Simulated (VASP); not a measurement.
# LaBi2ClO4: what each functional gives for the gap, part 3 of 3

How does the band gap of LaBi2ClO4 depend on the functional? The starting structure is a cell with measured lattice constants from the literature and the atomic positions of a computed structure of the Materials Project. The atoms were first relaxed with LDA in that cell, in a run that isn't shown, and the relaxed structure is the one below. Meshes and data sets differ where the inputs say so.

VASP 6.6.1.

Results so far: LDA 1.076 eV; PBE 1.217 eV; r2SCAN 1.580 eV; LDA + spin-orbit coupling 0.977 eV.

## Step 7: Bands with r2SCAN + spin-orbit coupling

Level of this step: r2SCAN, spin-orbit coupling; plane waves and PAW (Bi_d, La, Cl, O) (VASP).

This run uses a 4×4×2 mesh.

Contents of INCAR:

```
SYSTEM = LaBi2ClO4
PREC = Accurate
ENCUT = 460
EDIFF = 1E-06
NELM = 100
ISMEAR = 0
SIGMA = 0.03
LREAL = .FALSE.
ALGO = Normal
METAGGA = R2SCAN
LASPH = .TRUE.
LNONCOLLINEAR = .TRUE.
MAGMOM = 0 0 0 0 0 0 0 0 0 0 0 0 0 0 0 0 0 0 0 0 0 0 0 0
NBANDS = 88
GGA_COMPAT = .FALSE.
LSORBIT = .TRUE.
LMAXMIX = 6
LORBIT = 11
LWAVE = .FALSE.
LCHARG = .FALSE.
KPAR = 4
NCORE = 2
```

Contents of POSCAR:

```
LaBi2ClO4
1.0
    3.9863000000      0.0000000000      0.0000000000
    0.0000000000      3.9863000000      0.0000000000
    0.0000000000      0.0000000000      9.1063000000
Bi La Cl O
2 1 1 4
Direct
    0.5000000000      0.5000000000      0.7212144630
    0.5000000000      0.5000000000      0.2787855370
    0.0000000000      0.0000000000      0.0000000000
    0.0000000000      0.0000000000      0.5000000000
    0.5000000000      0.0000000000      0.8370285475
    0.5000000000      0.0000000000      0.1629714525
    0.0000000000      0.5000000000      0.8370285475
    0.0000000000      0.5000000000      0.1629714525
```

Contents of KPOINTS:

```
Automatic mesh
0
Gamma
4 4 2
0 0 0
```

Contents of KPOINTS_OPT:

```
Line mode
8
Line-mode
Reciprocal
  0.00000000   0.00000000   0.00000000 GAMMA
  0.00000000   0.50000000   0.00000000 X

  0.00000000   0.50000000   0.00000000 X
  0.50000000   0.50000000   0.00000000 M

  0.50000000   0.50000000   0.00000000 M
  0.00000000   0.00000000   0.00000000 GAMMA

  0.00000000   0.00000000   0.00000000 GAMMA
  0.00000000   0.00000000   0.50000000 Z

  0.00000000   0.00000000   0.50000000 Z
  0.00000000   0.50000000   0.50000000 R

  0.00000000   0.50000000   0.50000000 R
  0.50000000   0.50000000   0.50000000 A

  0.50000000   0.50000000   0.50000000 A
  0.00000000   0.00000000   0.50000000 Z

  0.00000000   0.50000000   0.00000000 X
  0.00000000   0.50000000   0.50000000 R

  0.50000000   0.50000000   0.00000000 M
  0.50000000   0.50000000   0.50000000 A
```

Potentials, in the order of the species: Bi_d, La, Cl and O (PBE family, release 64).

The run is started by

```sh
> mpirun -np 8 vasp_ncl
```

Numbers of over 12 decimals in the logs are rounded to 6 here.

Output:

```text
[banner, memory and clock lines left out]
running    8 mpi-ranks, on    1 nodes
[...]
[... a notice as in an earlier step ...]

 LDA part: xc-table for (None), standard interpolation
 POSCAR, INCAR and KPOINTS ok, starting setup
[...]
entering main loop
       N       E                     dE             d eps       ncg     rms          rms(c)
DAV:   1     0.883187509032E+03    0.88319E+03   -0.29983E+04  2240   0.212E+03
DAV:   2     0.701695913309E+02   -0.81302E+03   -0.74316E+03  2224   0.601E+02
DAV:   3    -0.176717603404E+03   -0.24689E+03   -0.22663E+03  2592   0.295E+02
DAV:   4    -0.222641835689E+03   -0.45924E+02   -0.44165E+02  3088   0.118E+02
[...]
DAV:  15    -0.195416414706E+03   -0.52051E-05   -0.20865E-04  3592   0.808E-02    0.769E-03
DAV:  16    -0.195416416053E+03   -0.13465E-05   -0.15698E-05  3704   0.320E-02    0.551E-03
DAV:  17    -0.195416415845E+03    0.20762E-06   -0.25517E-06  2608   0.117E-02
   1 F= -.19541642E+03 E0= -.19541642E+03  d E =-.198582E-21  mag=    -0.0000    -0.0000     0.0000
 Start KPOINTS_OPT (optional k-point list driver)
k-point batch [1-12\72]
       N       E                     dE             ncg
DAV:   1     0.685580468891E+04   -0.60499E+04     2288
DAV:   2    -0.287054580215E+04   -0.97264E+04     2192
DAV:   3    -0.573288292479E+04   -0.28623E+04     2616
DAV:   4    -0.623583095281E+04   -0.50295E+03     3288
[...]
DAV:  11    -0.627144180067E+04   -0.32362E-04     3520
DAV:  12    -0.627144180544E+04   -0.47706E-05     2824
DAV:  13    -0.627144180601E+04   -0.57289E-06     1824
[...]
k-point batch [61-72\72]
       N       E                     dE             ncg
DAV:   1     0.660865836924E+04   -0.19089E+05     2336
DAV:   2    -0.295051745571E+04   -0.95592E+04     2192
DAV:   3    -0.572088090561E+04   -0.27704E+04     2512
DAV:   4    -0.624652956743E+04   -0.52565E+03     3144
[...]
DAV:  11    -0.629173461524E+04   -0.41592E-04     3456
DAV:  12    -0.629173462089E+04   -0.56577E-05     2736
DAV:  13    -0.629173462146E+04   -0.56438E-06     1824
```

Run time: 17 min. Hardware: 8 MPI ranks of AMD EPYC 7R43, shared host; peak memory 3.6 GiB.

OUTCAR, selected parts (step 7):

```text
  Total       -0.9838195     -0.9838195      1.0137263      0.0000000      0.0000000     -0.0000000
  in kB      -10.8929142    -10.8929142     11.2240451      0.0000000      0.0000000     -0.0000000
  external PRESSURE =      -3.5205944 kB  Pullay stress =       0.0000000 kB

 POSITION                                       TOTAL-FORCE (eV/Angst)
 -----------------------------------------------------------------------------------
      1.99315      1.99315      6.56760         0.000000      0.000000     -0.342186
      1.99315      1.99315      2.53870         0.000000      0.000000      0.342186
      0.00000      0.00000      0.00000         0.000000      0.000000      0.000000
      0.00000      0.00000      4.55315         0.000000      0.000000      0.000000
      1.99315      0.00000      7.62223         0.000000      0.000000     -0.058845
      1.99315      0.00000      1.48407         0.000000     -0.000000      0.058845
      0.00000      1.99315      7.62223         0.000000      0.000000     -0.058845
      0.00000      1.99315      1.48407         0.000000      0.000000      0.058845
 -----------------------------------------------------------------------------------
    total drift:                                0.000000     -0.000000      0.000000

  FREE ENERGIE OF THE ION-ELECTRON SYSTEM (eV)
  ---------------------------------------------------
  free  energy   TOTEN  =      -195.4164158451 eV

  energy  without entropy=     -195.4164158451  energy(sigma->0) =     -195.41641585

 magnetization (x)
# of ion       s       p       d       f       tot
--------------------------------------------------
    1        0.000   0.000   0.000   0.000   0.000
    2        0.000  -0.000   0.000   0.000  -0.000
    3       -0.000   0.000   0.000   0.000  -0.000
    4        0.000   0.000   0.000   0.000   0.000
    5        0.000   0.000   0.000   0.000   0.000
    6        0.000   0.000   0.000   0.000   0.000
    7        0.000   0.000   0.000   0.000   0.000
    8        0.000   0.000   0.000   0.000   0.000
--------------------------------------------------
tot          0.000   0.000   0.000   0.000   0.000

 magnetization (y)
# of ion       s       p       d       f       tot
--------------------------------------------------
    1        0.000  -0.000   0.000   0.000  -0.000
    2        0.000  -0.000   0.000   0.000  -0.000
    3       -0.000   0.000   0.000  -0.000  -0.000
    4       -0.000   0.000   0.000   0.000  -0.000
    5        0.000   0.000   0.000   0.000   0.000
    6        0.000   0.000   0.000   0.000   0.000
    7        0.000   0.000   0.000   0.000   0.000
    8        0.000   0.000   0.000   0.000   0.000
--------------------------------------------------
tot         -0.000  -0.000   0.000  -0.000  -0.000

 magnetization (z)
# of ion       s       p       d       f       tot
--------------------------------------------------
    1       -0.000  -0.000   0.000   0.000  -0.000
    2       -0.000  -0.000   0.000   0.000  -0.000
    3       -0.000   0.000   0.000   0.000  -0.000
    4        0.000   0.000   0.000   0.000   0.000
    5        0.000   0.000   0.000   0.000   0.000
    6       -0.000  -0.000   0.000   0.000  -0.000
    7        0.000  -0.000   0.000   0.000  -0.000
    8        0.000   0.000   0.000   0.000   0.000
--------------------------------------------------
tot         -0.000  -0.000   0.000   0.000  -0.000

[... 2 parts as in an earlier step ...]

[... 1 further part left out ...]
[key lines of the parts left out:]
E-fermi :   4.7414
```

r2SCAN + spin-orbit coupling gives a least gap of 1.461 eV, and a least direct gap of 1.860 eV. The least gap is -0.119 eV from that of r2SCAN, on another mesh, which alone can move a gap by some hundredths of an eV.

## Step 8: Bands with TB-mBJ + spin-orbit coupling

This run uses a 4×4×2 mesh.

INCAR, as its differences from that of step 7:

```diff
@@ -4,3 +4,3 @@
 EDIFF = 1E-06
-NELM = 100
+NELM = 150
 ISMEAR = 0
@@ -9,3 +9,3 @@
 ALGO = Normal
-METAGGA = R2SCAN
+METAGGA = MBJ
 LASPH = .TRUE.
```

POSCAR is that of step 7.

KPOINTS is that of step 7.

KPOINTS_OPT is that of step 7.

The run is started by

```sh
> mpirun -np 8 vasp_ncl
```

Output:

```text
[... set-up lines as in an earlier step ...]
 entering main loop
       N       E                     dE             d eps       ncg     rms          rms(c)
DAV:   1     0.384955541450E+04    0.38496E+04   -0.29717E+04  2312   0.219E+03
DAV:   2     0.307818199337E+04   -0.77137E+03   -0.71198E+03  2224   0.635E+02
DAV:   3     0.286347780131E+04   -0.21470E+03   -0.19704E+03  2464   0.284E+02
DAV:   4     0.282692778130E+04   -0.36550E+02   -0.33896E+02  2928   0.110E+02
[...]
DAV:   8     0.283166088137E+04    0.34834E+01   -0.20997E+02  3776   0.863E+01    0.174E+01
DAV:   9     0.282998235610E+04   -0.16785E+01   -0.35469E+01  3720   0.367E+01    0.154E+01
DAV:  10     0.283611142412E+04    0.61291E+01   -0.54504E+00  3872   0.168E+01    0.120E+01
[... 130 further cycles ...]
DAV: 141     0.284347584899E+04   -0.21486E-01   -0.96046E-02  3512   0.239E+00    0.180E+01
DAV: 142     0.284347719790E+04    0.13489E-02   -0.31579E-02  3840   0.175E+00    0.179E+01
DAV: 143     0.284336883182E+04   -0.10837E+00   -0.11084E-01  3688   0.401E+00    0.176E+01
[...]
|                                                                             |
 -----------------------------------------------------------------------------

   1 F= 0.28458715E+04 E0= 0.28458715E+04  d E =-.808839E-12  mag=     0.0000     0.0000    -0.0000
 Start KPOINTS_OPT (optional k-point list driver)
k-point batch [1-12\72]
       N       E                     dE             ncg
DAV:   1     0.707791511032E+04   -0.58278E+04     2272
DAV:   2    -0.222936628604E+04   -0.93073E+04     2144
DAV:   3    -0.499834818846E+04   -0.27690E+04     2488
DAV:   4    -0.554277260881E+04   -0.54442E+03     3160
[...]
DAV:  10    -0.558722053900E+04   -0.11335E-03     3792
DAV:  11    -0.558722054688E+04   -0.78842E-05     3256
DAV:  12    -0.558722054740E+04   -0.51509E-06     1888
[...]
k-point batch [61-72\72]
       N       E                     dE             ncg
DAV:   1     0.678891306757E+04   -0.18909E+05     2328
DAV:   2    -0.237670038173E+04   -0.91656E+04     2200
DAV:   3    -0.504816244975E+04   -0.26715E+04     2472
DAV:   4    -0.556299472609E+04   -0.51483E+03     3040
[...]
DAV:  11    -0.560532615130E+04   -0.15225E-04     3312
DAV:  12    -0.560532615234E+04   -0.10347E-05     2016
DAV:  13    -0.560532615246E+04   -0.12647E-06     1632
```

The job ended after 23 min (8 MPI ranks; peak memory 4 GiB).

From OUTCAR (step 8):

```text
  Total     -136.1757501   -136.1757501   -132.3021016      0.0000000      0.0000000     -0.0000000
  in kB    -1507.7469047  -1507.7469047  -1464.8576124      0.0000000      0.0000000     -0.0000000
  external PRESSURE =   -1493.4504739 kB  Pullay stress =       0.0000000 kB

 POSITION                                       TOTAL-FORCE (eV/Angst)
 -----------------------------------------------------------------------------------
      1.99315      1.99315      6.56760        -0.000000      0.000000     -1.383855
      1.99315      1.99315      2.53870        -0.000000      0.000000      1.383855
      0.00000      0.00000      0.00000         0.000000     -0.000000      0.000000
      0.00000      0.00000      4.55315         0.000000     -0.000000      0.000000
      1.99315      0.00000      7.62223         0.000000     -0.000000      0.657018
      1.99315      0.00000      1.48407         0.000000      0.000000     -0.657018
      0.00000      1.99315      7.62223         0.000000      0.000000      0.657018
      0.00000      1.99315      1.48407        -0.000000     -0.000000     -0.657018
 -----------------------------------------------------------------------------------
    total drift:                                0.000000      0.000000      0.000000

  FREE ENERGIE OF THE ION-ELECTRON SYSTEM (eV)
  ---------------------------------------------------
  free  energy   TOTEN  =      2845.8715154203 eV

  energy  without entropy=     2845.8715154203  energy(sigma->0) =     2845.87151542

 magnetization (x)
# of ion       s       p       d       f       tot
--------------------------------------------------
    1        0.000   0.000   0.000   0.000   0.000
    2        0.000   0.000   0.000   0.000   0.000
    3        0.000   0.000   0.000   0.000   0.000
    4        0.000   0.000   0.000   0.000   0.000
    5        0.000   0.000   0.000   0.000   0.000
    6        0.000  -0.000   0.000   0.000  -0.000
    7        0.000   0.000   0.000   0.000   0.000
    8        0.000   0.000   0.000   0.000   0.000
--------------------------------------------------
tot          0.000   0.000   0.000   0.000   0.000

 magnetization (y)
# of ion       s       p       d       f       tot
--------------------------------------------------
    1        0.000   0.000   0.000   0.000   0.000
    2        0.000   0.000   0.000   0.000   0.000
    3        0.000   0.000   0.000   0.000   0.000
    4        0.000   0.000   0.000   0.000   0.000
    5        0.000  -0.000   0.000   0.000  -0.000
    6        0.000  -0.000   0.000   0.000  -0.000
    7        0.000  -0.000   0.000   0.000  -0.000
    8        0.000  -0.000   0.000   0.000  -0.000
--------------------------------------------------
tot          0.000  -0.000   0.000   0.000  -0.000

 magnetization (z)
# of ion       s       p       d       f       tot
--------------------------------------------------
    1        0.000  -0.000   0.000   0.000   0.000
    2        0.000  -0.000   0.000   0.000   0.000
    3       -0.000   0.000   0.000  -0.000  -0.000
    4       -0.000   0.000   0.000   0.000  -0.000
    5        0.000  -0.000   0.000   0.000  -0.000
    6       -0.000   0.000   0.000   0.000  -0.000
    7        0.000   0.000   0.000   0.000   0.000
    8        0.000   0.000   0.000   0.000   0.000
--------------------------------------------------
tot          0.000  -0.000   0.000  -0.000   0.000

[... 2 parts as in an earlier step ...]

[... 1 further part left out ...]
[key lines of the parts left out:]
E-fermi :   5.3769
```

The log as kept lacks single lines of electronic cycles.

The electronic loop didn't reach EDIFF within its 150 cycles (NELM).

## Step 9: Bands with HSE06

HSE06 mixes in a quarter of exact exchange at short range, at far higher cost; in semiconductors this cures much of the gap error, while metals seldom gain. This run uses a 4×4×2 mesh. Its starting orbitals come from a semilocal run on the same mesh, not shown.

Contents of INCAR:

```
SYSTEM = LaBi2ClO4
PREC = Accurate
ENCUT = 460
EDIFF = 1E-06
NELM = 100
ISMEAR = 0
SIGMA = 0.03
LREAL = .FALSE.
ALGO = Normal
LHFCALC = .TRUE.
AEXX = 0.25
GGA = PE
HFSCREEN = 0.2
LASPH = .TRUE.
NBANDS = 44
PRECFOCK = Fast
LORBIT = 11
LWAVE = .FALSE.
LCHARG = .FALSE.
KPAR = 4
```

POSCAR is that of step 8.

KPOINTS is that of step 8.

KPOINTS_OPT is that of step 8.

The run is started by

```sh
> mpirun -np 8 vasp_std
```

Output:

```text
[banner, memory and clock lines left out]
running    8 mpi-ranks, on    1 nodes
[...]
[... a notice as in an earlier step ...]

 LDA part: xc-table for (Slater+PW92), standard interpolation
 found WAVECAR, reading the header
 POSCAR, INCAR and KPOINTS ok, starting setup
[...]
reading WAVECAR
 the WAVECAR file was read successfully
 initial charge from wavefunction
 entering main loop
       N       E                     dE             d eps       ncg     rms          rms(c)
DAV:   1    -0.612957778726E+02   -0.61296E+02   -0.52044E+00  1440   0.223E+01    0.252E+00
DAV:   2    -0.612729441755E+02    0.22834E-01   -0.54732E-01  1792   0.578E+00    0.158E+00
DAV:   3    -0.612527804626E+02    0.20164E-01   -0.20749E-01  1696   0.257E+00    0.947E-01
DAV:   4    -0.612548920710E+02   -0.21116E-02   -0.17510E-02  1848   0.103E+00    0.590E-01
[...]
DAV:  11    -0.612535455832E+02   -0.24828E-05   -0.13534E-06   936   0.107E-02    0.139E-02
DAV:  12    -0.612535469605E+02   -0.13773E-05   -0.71993E-07   920   0.965E-03    0.852E-03
DAV:  13    -0.612535478318E+02   -0.87134E-06   -0.60296E-07   856   0.102E-02
   1 F= -.61253548E+02 E0= -.61253548E+02  d E =-.119077E-31
 Start KPOINTS_OPT (optional k-point list driver)
k-point batch [1-12\72]
       N       E                     dE             ncg
DAV:   1     0.571496424946E+04   -0.85420E+04     1136
DAV:   2    -0.415166719351E+04   -0.98666E+04     1088
DAV:   3    -0.669889932435E+04   -0.25472E+04     1376
DAV:   4    -0.716582179192E+04   -0.46692E+03     1720
[...]
DAV:  10    -0.719145811165E+04   -0.36737E-04     1752
DAV:  11    -0.719145811421E+04   -0.25536E-05     1168
DAV:  12    -0.719145811444E+04   -0.23527E-06      952
[...]
k-point batch [37-48\72]
       N       E                     dE             ncg
```

Wall time 51 min (8 MPI ranks).

The run was stopped at its time limit.

## Step 10: All runs side by side

```csv
level,ended,gap (eV),least direct gap (eV),mesh,core minutes
LDA,converged,1.076,1.481,6×6×4,16.3
PBE,converged,1.217,1.584,6×6×4,13.9
r2SCAN,converged,1.58,1.962,6×6×4,51.7
TB-mBJ,crashed,-,-,6×6×4,82.1
LDA + spin-orbit coupling,converged,0.977,1.395,4×4×2,32.9
r2SCAN + spin-orbit coupling,converged,1.461,1.86,4×4×2,136.0
TB-mBJ + spin-orbit coupling,not converged,-,-,4×4×2,184.0
HSE06,cut off by time,-,-,4×4×2,408.0
```

Core minutes are wall time times ranks of the run shown, on a shared host.

## Step 11: Summary of results

| Property | Result |
| --- | --- |
| gap, LDA | 1.076 eV |
| gap, PBE | 1.217 eV |
| gap, r2SCAN | 1.580 eV |
| gap, LDA + spin-orbit coupling | 0.977 eV |
| gap, r2SCAN + spin-orbit coupling | 1.461 eV |

What this shows: Without spin-orbit coupling the gap of LaBi2ClO4 runs from 1.076 eV (LDA) to 1.580 eV (r2SCAN). Spin-orbit coupling changes the LDA gap by -0.099 eV, on another mesh, which alone can move a gap by some hundredths of an eV. Spin-orbit coupling changes the r2SCAN gap by -0.119 eV, on another mesh, which alone can move a gap by some hundredths of an eV. These are gaps between Kohn-Sham or generalised Kohn-Sham levels of a static lattice, without excitons or temperature. No result to use came from TB-mBJ, TB-mBJ + spin-orbit coupling and HSE06. Further runs on this material are not shown.

[Lines on the potential files, build, host, timing and source positions are cut from VASP's logs without a mark.]

[Logs are printed without paths, hosts, clocks, repeated set-up lines and the standing remarks that a program may print on its own settings, such as how far it seeks lower states.]

[Hosts, paths, dates, database ids (printed as entryN), source tags and the programs' standing remarks are cut or masked in the printed files.]
